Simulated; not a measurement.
Job for the program: R-PBE0/def2-TZVPP on C2H8BN (SMILES BN(C)C), a point of a torsion scan.

Input for the program:
```yaml
crystal:
  periodic: [false, false, false]
  atoms:
    - {symbol: B, position_ang: [-0.86906834, 1.18658952, 0.59490764]}
    - {symbol: N, position_ang: [-0.14413837, 0.02937208, 0.29848370]}
    - {symbol: C, position_ang: [1.29489490, -0.00309772, 0.19158192]}
    - {symbol: C, position_ang: [-0.73189639, -0.99356542, -0.54887596]}
    - {symbol: H, position_ang: [-1.69460712, 1.60123258, -0.12795659]}
    - {symbol: H, position_ang: [-0.38664854, 1.92321036, 1.37617238]}
    - {symbol: H, position_ang: [1.68478157, -0.99138265, 0.45750329]}
    - {symbol: H, position_ang: [1.73257000, 0.73862145, 0.85660142]}
    - {symbol: H, position_ang: [1.60193862, 0.22344622, -0.83484421]}
    - {symbol: H, position_ang: [-1.81490464, -0.90746726, -0.53624942]}
    - {symbol: H, position_ang: [-0.38238048, -0.91144114, -1.58496577]}
    - {symbol: H, position_ang: [-0.45471954, -1.98483613, -0.17685581]}
basis:
  gaussian:
    orbitals: def2-TZVPP
hamiltonian:
  xc: {name: PBE0}
scf: {lower_state_search: off}
```

### Question
Predict the final total energy.

### Answer
-160.4822 hartree.
